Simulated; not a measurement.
Input file for the program: R-CCSD(T)/cc-pV(T+d)Z on CH6AlNO (SMILES [CH3][Al]([NH2])[OH]). Files ending in .json are basis or fitting sets from the Basis Set Exchange.

Input for the program:
```yaml
crystal:
  periodic: [false, false, false]
  atoms:
    - {symbol: C, position_ang: [-1.40755206, -0.86800485, 0.11082650]}
    - {symbol: Al, position_ang: [0.08585269, 0.37407356, 0.02878991]}
    - {symbol: N, position_ang: [1.74221157, -0.17861326, -0.28685472]}
    - {symbol: O, position_ang: [-0.23468176, 2.03037993, 0.27338783]}
    - {symbol: H, position_ang: [-2.19636571, -0.58077837, -0.58897996]}
    - {symbol: H, position_ang: [-1.10791473, -1.89155129, -0.12409158]}
    - {symbol: H, position_ang: [-1.85772932, -0.87364001, 1.10702242]}
    - {symbol: H, position_ang: [2.56414448, 0.40195695, -0.34024795]}
    - {symbol: H, position_ang: [1.99302511, -1.14304262, -0.43939341]}
    - {symbol: H, position_ang: [0.41900970, 2.72921994, 0.25954098]}
basis:
  gaussian:
    orbitals: cc-pV_T+d_Z.json
magnetization: {spin_polarized: false}
correlation: {method: ccsd_t, electrons: outside_noble_gas}
scf: {lower_state_search: off}
```

The log:

```
WARN dft: RAYON_NUM_THREADS=1 ignored (pool sized by the plan → 1); use --threads N
Functional definition: HF
these checks for a lower state are left out or cut short: stability, starts, cluster_reference, orbital_swaps, neighbouring_geometries, increment
integrals: 0.97 GiB planned
1221 factors; integrals over basis functions are off by at most 1.3e-3 eV
mean field: 0.59 GiB planned
mean field evaluation 1: about -11226.7592 eV, gradient 5.4e1 eV
mean field evaluation 2: about -11226.8292 eV, gradient 5.4e1 eV
mean field evaluation 4: about -11232.3601 eV, gradient 3.5e0 eV
mean field evaluation 8: about -11232.4164 eV, gradient 3.0e-1 eV
mean field -11232.41676658 eV, -412.7837025664 hartree, gradient 1.9e-6 eV, S^2 0.000000; 0 other end points of the search recorded, 0 dependent functions left out
8 core orbitals not correlated
reference -11232.41676658 eV, -412.7837025664 hartree; 12, 12 occupied and 193, 193 virtual orbitals, 1221 factors
second order -19.60938034 eV of doubles, -0.00000000 eV of singles
coupled cluster: 1.38 GiB planned
cycle   1  -19.86337544 eV  change   -2.5e-1 eV  update   8.4e-2
cycle   2  -20.27323768 eV  change   -4.1e-1 eV  update   2.5e-2
cycle   3  -20.36754362 eV  change   -9.4e-2 eV  update   1.3e-2
cycle   4  -20.35939725 eV  change    8.1e-3 eV  update   3.1e-3
cycle   5  -20.35886734 eV  change    5.3e-4 eV  update   1.4e-3
cycle   6  -20.35918272 eV  change   -3.2e-4 eV  update   4.2e-4
cycle   7  -20.35889609 eV  change    2.9e-4 eV  update   1.4e-4
cycle   8  -20.35886667 eV  change    2.9e-5 eV  update   4.5e-5
cycle   9  -20.35887787 eV  change   -1.1e-5 eV  update   1.6e-5
perturbative correction -0.73254097 eV, -0.0269203841 hartree
Total energy: -11253.50818543 eV, -413.5587979126 hartree
Checks for a lower state left out: stability, starts, cluster_reference, orbital_swaps, neighbouring_geometries, increment
```

The run converged.

Cost: roughly 2.9 core-minutes.
